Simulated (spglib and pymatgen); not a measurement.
# SrLi2Nb2O7 in Cmcm

Space group Cmcm (No. 63); a = 18.3353 Å, b = 5.6766 Å, c = 5.6656 Å, α = 90.00°, β = 90.00°, γ = 90.00°

| atom | site | symmetry | x | y | z |
|---|---|---|---|---|---|
| Li | 8e | 2.. | 0.2616 | 0.0000 | 0.0000 |
| Sr | 4c | m2m | 0.0000 | 0.7449 | 0.2500 |
| Nb | 8g | ..m | 0.1154 | 0.2462 | 0.2500 |
| O | 8e | 2.. | 0.3837 | 0.0000 | 0.0000 |
| O | 8e | 2.. | 0.0948 | 0.0000 | 0.0000 |
| O | 8g | ..m | 0.2182 | 0.2189 | 0.2500 |
| O | 4c | m2m | 0.0000 | 0.2970 | 0.2500 |

### Question
Decompose the zone-centre vibrations into irreducible representations and say which are IR or Raman active.

### Answer
Point group mmm, 24 atoms in the primitive cell, 72 modes. Γ = 9Ag + 12B1g + 8B2g + 7B3g + 5Au + 10B1u + 12B2u + 9B3u. Acoustic: B1u + B2u + B3u. IR active: 9B1u + 11B2u + 8B3u. Raman active: 9Ag + 12B1g + 8B2g + 7B3g. Silent: 5Au. (Labels as in phonopy's character tables, standard setting.)

### Question
Which tensor components does the point group allow?

### Answer
```
Item                                                                                    Value
------------------------  -------------------------------------------------------------------
Point group                                                                               mmm
Centre of inversion                                                                       yes
Chiral (Sohncke) group                                                                     no
Spontaneous polarisation                                                            forbidden
Dielectric tensor                                       3 independent; non-zero ε11, ε22, ε33
Piezoelectric tensor                                                                 all zero
Elastic tensor            9 independent; non-zero C11, C12, C13, C22, C23, C33, C44, C55, C66
```

(Cartesian frame: a along x, b in the xy plane; Voigt indices.)

Coordinates from mp-557857 of the Materials Project (computed, not measured). Worked out with spglib and pymatgen to 0.01 Å.
